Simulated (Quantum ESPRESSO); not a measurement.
KTe: field gradients at the nuclei

```yaml
crystal:
  lattice:
    - [5.62797, 0.00000, 0.00000]
    - [-2.81399, 4.87396, 0.00000]
    - [0.00000, 0.00000, 12.28783]
  atoms:
    - { symbol: K, position: [0.00000, 0.00000, 0.00000] }
    - { symbol: K, position: [0.00000, 0.00000, 0.50000] }
    - { symbol: K, position: [0.33333, 0.66667, 0.25000] }
    - { symbol: K, position: [0.66667, 0.33333, 0.75000] }
    - { symbol: Te, position: [0.33333, 0.66667, 0.63539] }
    - { symbol: Te, position: [0.66667, 0.33333, 0.36461] }
    - { symbol: Te, position: [0.66667, 0.33333, 0.13539] }
    - { symbol: Te, position: [0.33333, 0.66667, 0.86461] }
```
Geometry: a computed entry of the Materials Project; it was not checked against measured cells. It is KTe in P6₃/mmc; whether this form has been observed was not checked. Stability against distortions was not tested. Forces on the atoms reach 0.16 eV/Å at this level.

Convention: |Vzz| is the largest principal value, η_Q = (Vxx − Vyy)/Vzz, |C_Q| = |eQVzz/h|. Cores are frozen. Against all-electron runs on small test molecules, this scheme's |Vzz| missed by +10 % on K. Te had no test against all-electron runs. Spin–orbit coupling is left out, a limit on Te. The structure is static (0 K, no zero-point motion).

Quadrupole moments taken as inputs (sizes, barn, from the tables of PySCF and pymatgen): ³⁹K 0.0585.

### Question
What do the calculations give at each independent site (field gradients by the PAW reconstruction of the field gradient on a scalar-relativistic PBE ground state (a modified build of Quantum ESPRESSO, JTH datasets), 20 Ha, k-mesh 5×5×2 through Γ)?

### Answer
| site | site symmetry | Vzz (a.u.) | η_Q | ∣C_Q∣ (MHz) |
|---|---|---|---|---|
| K1 (atoms 1, 2) | -3m | 0.081 | 0.00 | 1.11 (³⁹K) |
| K2 (atoms 3, 4) | -6m2 | under 0.02 | – | under 0.27 (³⁹K) |
| Te (atoms 5, 6, 7, 8) | 3m | 8.335 | 0.00 | – |
